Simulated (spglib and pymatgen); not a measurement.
PrSiOs₂C structure problem

Space group Cmcm (No. 63); a = 3.9973 Å, b = 11.1202 Å, c = 7.2192 Å, α = 90.00°, β = 90.00°, γ = 90.00°

| atom | site | symmetry | x | y | z |
|---|---|---|---|---|---|
| Pr | 4c | m2m | 0.0000 | 0.5490 | 0.2500 |
| Si | 4c | m2m | 0.0000 | 0.2701 | 0.2500 |
| Os | 8f | m.. | 0.0000 | 0.1663 | 0.5602 |
| C | 4a | 2/m.. | 0.0000 | 0.0000 | 0.0000 |

List the strongest reflections for Fe Kα radiation (λ = 1.93735 Å).

Simulated powder pattern, Fe Kα, λ = 1.93735 Å (kinematic, ideal powder, no thermal factors, no anomalous dispersion; the 30 strongest lines at most, above 1 %, up to 2θ = 90°):

```json
[
 {"2θ (°)": "20.07", "d (Å)": "5.560", "I/Imax (%)": "12", "hkl": "(020)"},
 {"2θ (°)": "25.41", "d (Å)": "4.405", "I/Imax (%)": "3.9", "hkl": "(021)"},
 {"2θ (°)": "29.84", "d (Å)": "3.762", "I/Imax (%)": "4.8", "hkl": "(110)"},
 {"2θ (°)": "31.13", "d (Å)": "3.610", "I/Imax (%)": "7.2", "hkl": "(002)"},
 {"2θ (°)": "33.76", "d (Å)": "3.336", "I/Imax (%)": "32", "hkl": "(111)"},
 {"2θ (°)": "37.32", "d (Å)": "3.028", "I/Imax (%)": "31", "hkl": "(022)"},
 {"2θ (°)": "40.78", "d (Å)": "2.780", "I/Imax (%)": "3.2", "hkl": "(040)"},
 {"2θ (°)": "41.76", "d (Å)": "2.718", "I/Imax (%)": "100", "hkl": "(130)"},
 {"2θ (°)": "43.67", "d (Å)": "2.604", "I/Imax (%)": "75", "hkl": "(112)"},
 {"2θ (°)": "43.85", "d (Å)": "2.594", "I/Imax (%)": "32", "hkl": "(041)"},
 {"2θ (°)": "44.77", "d (Å)": "2.544", "I/Imax (%)": "17", "hkl": "(131)"},
 {"2θ (°)": "52.03", "d (Å)": "2.208", "I/Imax (%)": "39", "hkl": "(023)"},
 {"2θ (°)": "52.18", "d (Å)": "2.203", "I/Imax (%)": "11", "hkl": "(042)"},
 {"2θ (°)": "52.99", "d (Å)": "2.171", "I/Imax (%)": "20", "hkl": "(132)"},
 {"2θ (°)": "57.09", "d (Å)": "2.027", "I/Imax (%)": "35", "hkl": "(113)"},
 {"2θ (°)": "57.98", "d (Å)": "1.999", "I/Imax (%)": "32", "hkl": "(200)"},
 {"2θ (°)": "59.79", "d (Å)": "1.943", "I/Imax (%)": "5.7", "hkl": "(150)"},
 {"2θ (°)": "63.02", "d (Å)": "1.853", "I/Imax (%)": "9.0", "hkl": "(060)"},
 {"2θ (°)": "64.34", "d (Å)": "1.819", "I/Imax (%)": "3.6", "hkl": "(043)"},
 {"2θ (°)": "65.05", "d (Å)": "1.802", "I/Imax (%)": "5.3", "hkl": "(133)"},
 {"2θ (°)": "68.95", "d (Å)": "1.711", "I/Imax (%)": "6.9", "hkl": "(152)"},
 {"2θ (°)": "71.01", "d (Å)": "1.668", "I/Imax (%)": "11", "hkl": "(222)"},
 {"2θ (°)": "71.96", "d (Å)": "1.649", "I/Imax (%)": "13", "hkl": "(062)"},
 {"2θ (°)": "75.44", "d (Å)": "1.583", "I/Imax (%)": "14", "hkl": "(241)"},
 {"2θ (°)": "79.68", "d (Å)": "1.512", "I/Imax (%)": "31", "hkl": "(153)"},
 {"2θ (°)": "81.64", "d (Å)": "1.482", "I/Imax (%)": "23", "hkl": "(223)"},
 {"2θ (°)": "81.76", "d (Å)": "1.480", "I/Imax (%)": "6.9", "hkl": "(242)"},
 {"2θ (°)": "82.01", "d (Å)": "1.476", "I/Imax (%)": "7.6", "hkl": "(170)"},
 {"2θ (°)": "84.09", "d (Å)": "1.446", "I/Imax (%)": "10", "hkl": "(171)"},
 {"2θ (°)": "87.76", "d (Å)": "1.397", "I/Imax (%)": "4.3", "hkl": "(025)"}
]
```

Coordinates from mp-1209299 of the Materials Project (computed, not measured). By spglib and pymatgen, symprec 0.01 Å.
